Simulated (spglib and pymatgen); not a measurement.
Space group Fm-3m (No. 225); a = b = c = 9.825 Å, α = β = γ = 90.00°

| atom | site | symmetry | x | y | z |
|---|---|---|---|---|---|
| K | 8c | -43m | 0.2500 | 0.2500 | 0.2500 |
| Tc | 4a | m-3m | 0.0000 | 0.0000 | 0.0000 |
| Cl | 24e | 4m.m | 0.0000 | 0.0000 | 0.2402 |

**Question.** With the formal charges K +1, Tc +4, Cl -1, give the electrostatic site potentials and the Ewald energy per formula unit.

**Answer.** Ewald energy -97.38 eV per K2TcCl6 (-9396 kJ/mol). Potentials: K (8c) -7.89 V, Tc (4a) -29.51 V, Cl (24e) 10.16 V (zero of potential: the cell average). This is the point-charge term alone, without repulsion, polarisation or covalency.

The structure is the DFT-relaxed one (GGA, GGA+U or r2SCAN) of Materials Project entry mp-27632. (spglib and pymatgen; tolerance 0.01 Å.)
